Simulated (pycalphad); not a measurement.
All values are pycalphad results on the COST 507 light-alloy database (1999) (1 atm), not direct measurements. These are 1990s assessments: newer ones move some temperatures and phases. Phase fractions are per mole of atoms.

Give the equilibrium state of Cu-8.6Mg (at.%) at 477 °C.


```
T = 750.00 K, P = 101325 Pa, N = 1 mol of atoms
G = -34204 J/mol, H = 9564 J/mol, S = 58.36 J/(mol K)  (SER reference)
chemical potentials (J/mol): Cu -31288, Mg -65193
phase             fraction      x(Cu)      x(Mg)
FCC_A1              0.8414     0.9588     0.0412
LAVES_C15           0.1586     0.6763     0.3237
```

Give the equilibrium state of Cu-8.6Mg (at.%) at 727 °C.

FCC_A1, fraction 0.878, with 6.9 Mg at.%; LIQUID, fraction 0.122, with 20.9 Mg at.%.

Database names, with the compositions (at.%) that they take in these runs: LAVES_C15: Cu 67-69 Mg 31-33. FCC_A1 is fcc.
